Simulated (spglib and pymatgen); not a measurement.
Here is the system:

```cif
data_H2Cl2Er2
_chemical_formula_sum 'Er2 H2 Cl2'
_space_group_name_H-M_alt 'P 1'
_space_group_IT_number 1
_cell_length_a 9.46431
_cell_length_b 9.46431
_cell_length_c 9.46431
_cell_angle_alpha 22.527
_cell_angle_beta 22.527
_cell_angle_gamma 22.527
loop_
_space_group_symop_operation_xyz
  'x, y, z'
loop_
_atom_site_label
_atom_site_type_symbol
_atom_site_fract_x
_atom_site_fract_y
_atom_site_fract_z
_atom_site_occupancy
Er1 Er 0.11872 0.11872 0.11872 1
Er2 Er 0.88128 0.88128 0.88128 1
H1 H 0.19641 0.19641 0.19641 1
H2 H 0.80359 0.80359 0.80359 1
Cl1 Cl 0.60860 0.60860 0.60860 1
Cl2 Cl 0.39140 0.39140 0.39140 1
```

**Question.** Find the space group, the conventional cell and the occupied Wyckoff positions.

**Answer.** Trigonal, point group -3m, Pearson symbol hR6; the primitive cell holds 6 atoms. Sites, in one of the equivalent choices of origin:

Space group R-3m, hexagonal axes (No. 166); a = 3.6972 Å, b = 3.6972 Å, c = 27.6614 Å, α = 90.00°, β = 90.00°, γ = 120.00°

```tsv
atom	site	symmetry	x	y	z
Er	6c	3m	0.0000	0.0000	0.1187
H	6c	3m	0.0000	0.0000	0.1964
Cl	6c	3m	0.0000	0.0000	0.3914
```

Structure: Materials Project mp-24051, relaxed with DFT. By spglib and pymatgen, symprec 0.01 Å.
